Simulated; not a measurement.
In doubt: one-shot GW on d or f shells is unsure (in some of the runs), so the values of those runs are not to be relied on.

The crystal is LuBrO (layers cut from the bulk crystal).

The cell holds 6 atoms: 2 Br, 2 Lu and 2 O. Cell: a = 3.697 Å, b = 3.697 Å, c = 34.200 Å, α = 90.0°, β = 90.0°, γ = 90.0°. It derives from LuBrO. Vacuum lies along c.

```xyz
6
Lattice="3.6969 0.0000 0.0000 0.0000 3.6969 0.0000 0.0000 0.0000 34.2000" Properties=species:S:1:pos:R:3
Br    1.8484    0.0000   14.3541
Lu    0.0000    1.8484   15.9841
O     1.8484    1.8484   17.1000
O     0.0000    0.0000   17.1000
Lu    1.8484    0.0000   18.2159
Br    0.0000    1.8484   19.8459
```

The structure was relaxed with PBEsol-D3(BJ). In the band run's own cell and settings the largest force is 0.08 eV/Å. The runs that relaxed it are not among those shown. Spin-orbit coupling is left out unless a run names it.

Gaps computed with an electronic-structure code without a self-energy: PBEsol 4.34 eV and HSE06 5.86 eV.

Q: What gap should G0W0 on PBEsol give (6×6×1 mesh, 556 empty bands, screening to 65 eV, PAW set soft_1 files)?

About 6.59 eV: on its mesh the run moves the gap from 4.34 eV by +2.25 eV. Among the scalar-relativistic levels given, HSE06 is nearest (−0.73 eV). Bands and cutoff are finite, so the gap is not at the basis limit. The miss can reach some tenths of an eV and take either sign; the mesh is an error of its own. The mesh in the plane is coarse for a sheet; gap and any exciton binding can still move on denser ones. The many-body steps are scalar-relativistic: spin-orbit coupling is not in them.

Wall times in the study that this comes from, which may hold more runs than are used here (LuBrO, 6 atoms, k-mesh 6×6×1, cutoff 420 eV), all on 1 × NVIDIA H100 80GB HBM3 (shared by up to 6 runs) with 3 threads of AMD EPYC 7R13 (Zen 3), shared host:

| run | level | empty bands | screening cutoff | frequencies | wall time |
| --- | --- | --- | --- | --- | --- |
| SCF and bands | PBEsol | – | – | – | 19 s |
| G0W0 | PBEsol | 556 | 65 eV | contour deformation | 2.4 min |
| SCF and bands | HSE06 | – | – | – | 93 s |

[Paths, hosts, dates, memory and timing lines, banners, echoed tables and standing remarks are left out of the program output.]

[Logs are printed without paths, hosts, clocks, repeated set-up lines and the standing remarks that a program may print on its own settings, such as how far it seeks lower states.]

[Runs of the session that timed out or met a known fault of the program may be left out.]

[Cells called generated may have been cut or substituted from an entry of the Crystallography Open Database or the Materials Project.]

[Hosts, paths, dates, database ids (printed as entryN), source tags and the programs' standing remarks are cut or masked in the printed files.]
